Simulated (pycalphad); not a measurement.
Source of the numbers: pycalphad with the COST 507 light-alloy database (1999); pressure 1 atm. These are 1990s assessments: newer ones move some temperatures and phases. Amounts are mole fractions of atoms. Kinetics are ignored, which matters at the lower temperatures.

Question: Give the equilibrium state of Sn-51.5Zr (at.%) at 1167 °C.

Answer: SN3ZR5, fraction 0.746, with 62.5 Zr at.%; liquid, fraction 0.254, with 19.2 Zr at.%.

Question: Give the equilibrium state of Sn-51.5Zr (at.%) at 247 °C.

Answer: 
```
T = 520.00 K, P = 101325 Pa, N = 1 mol of atoms
G = -105969 J/mol, H = -77668 J/mol, S = 54.43 J/(mol K)  (SER reference)
chemical potentials (J/mol): Sn -81125, Zr -129366
phase             fraction      x(Sn)      x(Zr)
SN3ZR5              0.6229     0.3750     0.6250
SN2ZR               0.3771     0.6667     0.3333
```

Database names, with the compositions (at.%) that they take in these runs: SN3ZR5: Zr 62 Sn 38; SN2ZR: Sn 67 Zr 33.
